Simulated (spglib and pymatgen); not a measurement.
## SbPbBrO2: one structure

This cell was written in a non-standard basis with a shifted origin.

```xyz
10
Lattice="0.4316 -0.1379 -5.5514 7.2887 -1.7772 -4.9776 -13.0998 -2.2406 4.6256" Properties=species:S:1:pos:R:3 pbc="T T T"
Br    -8.4810    -2.8540    -1.2068
Br    -2.0605    -1.7580    -3.5291
O     -4.9831    -3.8618    -2.3069
O     -4.7673    -3.9308    -5.0826
O      1.5145    -2.4584    -4.6308
O      1.7303    -2.5274    -7.4065
Pb    -6.5852    -2.6075    -3.8598
Pb    -3.9562    -2.0045    -0.8761
Sb     0.4322    -1.3995    -6.1384
Sb     2.1262    -0.9719    -3.2231
```

Question: Find the space group, the conventional cell and the occupied Wyckoff positions.

Answer: Orthorhombic, point group mmm, Pearson symbol oS20; the primitive cell holds 10 atoms. Sites, in one of the equivalent choices of origin:

Space group Cmcm (No. 63); a = 5.757 Å, b = 12.923 Å, c = 5.570 Å, α = β = γ = 90.00°

```tsv
atom	site	symmetry	x	y	z
Sb	4c	m2m	0.0000	0.0754	0.7500
Pb	4c	m2m	0.0000	0.6123	0.2500
Br	4c	m2m	0.0000	0.2551	0.2500
O	8e	2..	0.2250	0.0000	0.0000
```

Structure: Materials Project mp-1206466, relaxed with DFT. Worked out with spglib and pymatgen to 0.01 Å.
